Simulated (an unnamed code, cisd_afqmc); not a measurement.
System: AlF, charge 0, singlet. AlF (SMILES [F][Al]).
B3LYP-D3(BJ)/def2-TZVP minimum from the unnamed code:
```
Al
F 1 1.6716
```

Total energies in cc-pV(Q+d)Z, 10 correlated electrons, 6 frozen orbitals. Open shells are spin-unrestricted; no spin-orbit coupling. Correlated methods leave the cores frozen. No relativity. AFQMC/CISD: phaseless, guided by CISD from CCSD amplitudes; bars are statistical, one sigma. Outlying blocks are dropped, and bars are widened where a walk drifts. Over all cases where full CI ran beside it in this data, AFQMC minus full CI had a median of +0.1 mEh and passed +0.4 mEh in a tenth of the cases.

```csv
method,program,energy (Eh),minus CCSDT(Q) (mEh)
HF,unnamed code,-341.48490,356.69
MP2,unnamed code,-341.82379,17.81
CCSD,unnamed code,-341.83001,11.58
CCSD(T),unnamed code,-341.84108,0.51
CCSDT(Q),unnamed code,-341.84159,0.00
AFQMC/CISD,cisd_afqmc,-341.8414 ± 0.0004,0.2 ± 0.4
```

Rough core times of the unnamed code's runs on a shared machine: CCSD(T) under 20 s, CCSDT(Q) 3 min.
